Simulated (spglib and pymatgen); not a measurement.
**MgMnO3: one structure**

A powder of MgMnO3 is trigonal.

Simulated powder pattern, Cu Kα1, λ = 1.54056 Å (kinematic, ideal powder, no thermal factors, no anomalous dispersion; the 18 strongest lines at most, above 1 %, up to 2θ = 90°):

| 2θ (°) | I/Imax (%) |
|---|---|
| 19.43 | 58 |
| 21.77 | 30 |
| 24.54 | 75 |
| 33.51 | 93 |
| 36.39 | 78 |
| 39.03 | 6.6 |
| 41.57 | 75 |
| 50.30 | 42 |
| 54.74 | 100 |
| 58.68 | 6.7 |
| 63.65 | 34 |
| 65.47 | 48 |
| 69.01 | 7.3 |
| 72.40 | 14 |
| 72.99 | 18 |
| 77.28 | 9.4 |
| 83.83 | 7.3 |
| 86.91 | 9.3 |

Question: What lattice and cell parameters give these lines?

Answer: Centring R, a = 4.934 Å, b = 4.934 Å, c = 13.696 Å, α = 90.00°, β = 90.00°, γ = 120.00°. Lines: 19.43° (0003), 21.77° (1 0 -1 1), 24.54° (0 1 -1 2), 33.51° (1 0 -1 4), 36.39° (1 1 -2 0), 39.03° (0 1 -1 5), 41.57° (2 -1 -1 3)+(1 1 -2 3), 50.30° (0 2 -2 4), 54.74° (2 -1 -1 6)+(1 1 -2 6), 58.68° (3 -2 -1 2)+(1 2 -3 2), 63.65° (3 -1 -2 4)+(2 1 -3 4), 65.47° (3 0 -3 0), 69.01° (3 0 -3 3)+(0 3 -3 3), 72.40° (1 0 -1 10), 72.99° (1 1 -2 9)+(2 -1 -1 9), 77.28° (2 2 -4 0), 83.83° (0 2 -2 10), 86.91° (1 3 -4 4)+(4 -3 -1 4). The structure behind the pattern has space group R-3, hexagonal axes (No. 148); the lines alone need not fix it.

Coordinates from mp-770618 of the Materials Project (computed, not measured). (spglib and pymatgen; tolerance 0.01 Å.)
